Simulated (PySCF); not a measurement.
Gas-phase reaction: Si(NH2)4 + 2 H3SiCCH + 4 H2 = 2 H3SiN(CH3)2 + SiH2(NH2)2

Computed with PySCF and rigid-rotor harmonic-oscillator thermochemistry at 1 bar. † marks an energy on the PBE0/def2-TZVP geometry and frequencies; other levels use their own. MP2 freezes the core. 6-31G* has spherical d functions here. All species are closed-shell singlets. No R ln 2 is added for the mirror-image form of SiH2(NH2)2. Si(NH2)4, SiH2(NH2)2: computed as isolated molecules; such fragments, hydroxides, amides, oligomers or adducts are transient or little studied in the gas. MP2 isn't extrapolated to the basis-set limit; its ΔH°(298 K) is -372.6 kJ in def2-SVP and -289.8 kJ in def2-TZVPP. The harmonic model lacks anharmonicity and excited electronic states, which grow with temperature; levels with a mode under 35 cm⁻¹ are left out. Internal rotation in Si(NH2)4, H3SiN(CH3)2, SiH2(NH2)2 is treated as a harmonic vibration of one conformer, which makes the entropy rough.

```csv
level,"ΔE electronic, kJ","ΔH°(298 K), kJ","ΔS°(298 K), J/K","ΔG°(2500 K), kJ"
BLYP/def2-TZVP†,-340,-241,-449,1000
HF/6-31G*,-504,-391,-444,857
MP2/def2-TZVPP†,-389,-290,-449,951
PBE/def2-SVP,-533,-439,-459,819
PBE0/def2-SVP†,-577,-478,-449,763
PBE0/def2-TZVP,-487,-388,-449,853
r2SCAN/def2-TZVP†,-434,-335,-449,906
LDA/def2-TZVP†,-586,-487,-449,754
ωB97M-V/def2-TZVP†,-431,-332,-449,909
ωB97X-V/def2-TZVP†,-476,-377,-449,864
```
ΔH° is lowest at LDA/def2-TZVP† and highest at BLYP/def2-TZVP†. No reference value is set beside these.
